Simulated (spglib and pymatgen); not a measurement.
Total pair distribution g(r) of the ideal crystal, all pairs weighted alike, broadened by a Gaussian of σ = 0.08 Å:

| r (Å) | g(r) |
|---|---|
| 2.3 | 0.00 |
| 2.4 | 0.01 |
| 2.5 | 0.16 |
| 2.6 | 0.64 |
| 2.7 | 0.77 |
| 2.8 | 0.49 |
| 2.9 | 0.22 |
| 3.0 | 0.66 |
| 3.1 | 2.34 |
| 3.2 | 3.19 |
| 3.3 | 2.64 |
| 3.4 | 1.95 |
| 3.5 | 1.63 |
| 3.6 | 1.77 |
| 3.7 | 1.29 |
| 3.8 | 0.52 |
| 3.9 | 0.35 |
| 4.0 | 0.76 |
| 4.1 | 0.88 |
| 4.2 | 1.05 |
| 4.3 | 1.37 |
| 4.4 | 1.49 |
| 4.5 | 1.58 |
| 4.6 | 1.20 |
| 4.7 | 0.78 |
| 4.8 | 0.45 |
| 4.9 | 0.35 |
| 5.0 | 0.38 |
| 5.1 | 0.54 |
| 5.2 | 0.78 |
| 5.3 | 0.90 |
| 5.4 | 0.79 |
| 5.5 | 0.66 |
| 5.6 | 0.64 |
| 5.7 | 0.71 |
| 5.8 | 0.81 |
| 5.9 | 0.92 |
| 6.0 | 0.94 |

Problem. Pick the candidate that matches the pair distribution.
A. Sr12Sn4N3, P4/mmm (No. 123), a = b = 5.2510 Å, c = 21.1908 Å, α = β = γ = 90.00°
B. Sr14(SnAs4)3, R3, hexagonal axes (No. 146), a = b = 13.1284 Å, c = 17.4102 Å, α = β = 90.00°, γ = 120.00°
C. Sr(GaAs)2, P2/m (No. 10), a = 9.6221 Å, b = 4.0614 Å, c = 12.5684 Å, α = γ = 90.00°, β = 95.94°
D. Sr3Sn2O7, Cmcm (No. 63), a = 20.5792 Å, b = 5.8053 Å, c = 5.7292 Å, α = β = γ = 90.00°

Solution. B, Sr14(SnAs4)3, R3, hexagonal axes (No. 146), a = b = 13.1284 Å, c = 17.4102 Å, α = β = 90.00°, γ = 120.00°

Other candidates: Sr3Sn2O7, DFT-relaxed, Materials Project mp-17743; Sr12Sn4N3, DFT-relaxed, Materials Project mp-1218874; Sr(GaAs)2, DFT-relaxed, Materials Project mp-972120.

Structure: Materials Project mp-1192393, relaxed with DFT. (spglib and pymatgen; tolerance 0.01 Å.)
